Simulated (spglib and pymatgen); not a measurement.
This cell was written in a non-standard basis with a shifted origin.

```
CELL_PARAMETERS angstrom
      3.01420   -14.30711    -0.90367
     -2.29718    -9.91024    -0.77167
     -1.50549    -0.51147    -2.86534
ATOMIC_POSITIONS crystal
  As 0.01791 0.86456 0.53381
  As 0.63477 0.19241 0.89753
  As 0.58729 0.65700 0.45668
  As 0.10105 0.05058 0.80622
  As 0.67043 0.84302 0.72909
  As 0.05357 0.51517 0.36537
  Mo 0.34785 0.22172 0.01168
  Mo 0.34049 0.48586 0.25122
  Mo 0.54541 0.51834 0.11628
  Mo 0.14293 0.18924 0.14662
```

What is the symmetry of this crystal? Give space group, standard cell and sites.

Monoclinic, point group 2/m, Pearson symbol mS20; the primitive cell holds 10 atoms. Sites, in one of the equivalent choices of origin:

Space group C2/m (No. 12); a = 13.3979 Å, b = 3.2769 Å, c = 9.6616 Å, α = 90.00°, β = 124.70°, γ = 90.00°

```tsv
atom	site	symmetry	x	y	z
Mo	4i	m	0.2482	0.0000	0.3716
Mo	4i	m	0.3506	0.0000	0.1342
As	4i	m	0.1284	0.0000	0.0463
As	4i	m	0.0869	0.5000	0.3155
As	4i	m	0.1047	0.0000	0.6292
```

Coordinates from mp-542454 of the Materials Project (computed, not measured). (spglib and pymatgen; tolerance 0.01 Å.)
